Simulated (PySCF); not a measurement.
Gas-phase reaction: 3 ZrCl₂(OH)₂ + Cl₂ = 2 ZrCl₄.H₂O + ZrO₂ + H₂O₂

Computed with PySCF and rigid-rotor harmonic-oscillator thermochemistry at 1 bar. † marks an energy on the PBE0/def2-TZVP geometry and frequencies. MP2 freezes the core. All species are closed-shell singlets. B3LYP is the form with VWN-RPA correlation. Zr: scalar-relativistic def2 core potential, no spin-orbit coupling. Adducts (ZrCl₄.H₂O) have no counterpoise correction, and HF, PBE, BLYP, B3LYP and PBE0 lack dispersion. ZrCl₂(OH)₂, ZrCl₄.H₂O: computed as isolated molecules; such fragments, hydroxides, amides, oligomers or adducts are transient or little studied in the gas. MP2 isn't extrapolated to the basis-set limit.

B3LYP/def2-TZVP† gives ΔH°(298 K) = 674 kJ.

Q: What do LDA/def2-TZVP†, MP2/def2-SVP†, PBE/def2-TZVP† give?

A: LDA/def2-TZVP†: 632 kJ; MP2/def2-SVP†: 595 kJ; PBE/def2-TZVP†: 610 kJ. For scale, ΔH°(298 K) is 674 kJ at this level, 673 kJ at ωB97M-V/def2-TZVP†, and runs from 584 to 804 kJ over the 17 levels computed.
